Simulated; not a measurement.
Input file for the program: R-PBE/def2-TZVPP on CH3FOPb (SMILES C[O][Pb][F]), a point of a torsion scan. Elements past Kr take the def2 small-core potentials; no spin–orbit coupling.

Input for the program:
```yaml
crystal:
  periodic: [false, false, false]
  atoms:
    - {symbol: C, position_ang: [-0.98627228, -0.15092783, 0.22794033]}
    - {symbol: O, position_ang: [-0.25155032, 0.98785001, -0.07358602]}
    - {symbol: Pb, position_ang: [0.47485858, 2.33238256, -1.45403909]}
    - {symbol: F, position_ang: [-0.13324009, 1.66509285, -3.36735721]}
    - {symbol: H, position_ang: [-0.82800394, -0.93847776, -0.51652115]}
    - {symbol: H, position_ang: [-2.05621627, 0.08457995, 0.25505757]}
    - {symbol: H, position_ang: [-0.68713480, -0.52810337, 1.21329089]}
basis:
  gaussian:
    orbitals: def2-TZVPP
hamiltonian:
  xc: {name: PBE}
scf: {lower_state_search: off}
```

The head of its log:

```
WARN dft: RAYON_NUM_THREADS=1 ignored (pool sized by the plan → 1); use --threads N
Functional definition: PBE
these checks for a lower state are left out or cut short: stability, starts, cluster_reference, orbital_swaps, neighbouring_geometries, increment
integrals: 0.08 GiB planned
1046 factors; their error is unknown
mean field: 0.63 GiB planned
mean field evaluation 1: about -11082.4482 eV, gradient 8.5e1 eV
mean field evaluation 2: about -10885.4222 eV, gradient 2.6e2 eV
```

Task: Predict the final total energy.

Result: -407.7995 hartree.
